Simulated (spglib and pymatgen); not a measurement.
# GdZnIn: a form to analyse

```
CELL_PARAMETERS angstrom
      4.69297     0.00000     0.00000
     -2.34648     4.06423     0.00000
      0.00000     0.00000     7.20865
ATOMIC_POSITIONS crystal
  Gd 0.00000 0.00000 0.50000
  Gd 0.00000 0.00000 0.00000
  Zn 0.33333 0.66667 0.75000
  Zn 0.66667 0.33333 0.25000
  In 0.33333 0.66667 0.25000
  In 0.66667 0.33333 0.75000
```

### Question
Give it as an XYZ file.

### Answer

```xyz
6
Lattice="4.6930 0.0000 0.0000 -2.3465 4.0642 0.0000 0.0000 0.0000 7.2086" Properties=species:S:1:pos:R:3 pbc="T T T"
Gd     0.0000     0.0000     3.6043
Gd     0.0000     0.0000     0.0000
Zn     0.0000     2.7095     5.4065
Zn     2.3465     1.3547     1.8022
In     0.0000     2.7095     1.8022
In     2.3465     1.3547     5.4065
```

The structure is the DFT-relaxed one (GGA, GGA+U or r2SCAN) of Materials Project entry mp-1018711. By spglib and pymatgen, symprec 0.01 Å.
